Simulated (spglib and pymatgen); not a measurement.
Space group P-3m1 (No. 164); a = 4.406 Å, b = 4.406 Å, c = 11.921 Å, α = 90.00°, β = 90.00°, γ = 120.00°

```json
[
 {"atom": "La", "site": "2c", "symmetry": "3m.", "x": "0.0000", "y": "0.0000", "z": "0.1720"},
 {"atom": "Ge", "site": "2d", "symmetry": "3m.", "x": "0.6667", "y": "0.3333", "z": "0.0092"},
 {"atom": "I", "site": "2d", "symmetry": "3m.", "x": "0.3333", "y": "0.6667", "z": "0.3496"}
]
```

In the conventional cell, repeated periodically, the La atom at (0.0000, 0.0000, 0.1720) of the first cell is replaced by Sc; no atom relaxes.

### Question
Give the symmetry of the changed crystal and its independent sites.

### Answer
Trigonal, point group 3m (order 6, from 12), Pearson symbol hP6. Sites in one of the equivalent settings:

Space group P3m1 (No. 156); a = 4.406 Å, b = 4.406 Å, c = 11.921 Å, α = 90.00°, β = 90.00°, γ = 120.00°

```json
[
 {"atom": "Sc", "site": "1a", "symmetry": "3m.", "x": "0.0000", "y": "0.0000", "z": "0.1720"},
 {"atom": "La", "site": "1a", "symmetry": "3m.", "x": "0.0000", "y": "0.0000", "z": "0.8280"},
 {"atom": "Ge", "site": "1b", "symmetry": "3m.", "x": "0.3333", "y": "0.6667", "z": "0.9908"},
 {"atom": "Ge", "site": "1c", "symmetry": "3m.", "x": "0.6667", "y": "0.3333", "z": "0.0092"},
 {"atom": "I", "site": "1c", "symmetry": "3m.", "x": "0.6667", "y": "0.3333", "z": "0.6504"},
 {"atom": "I", "site": "1b", "symmetry": "3m.", "x": "0.3333", "y": "0.6667", "z": "0.3496"}
]
```

Coordinates from mp-568574 of the Materials Project (computed, not measured). By spglib and pymatgen, symprec 0.01 Å.
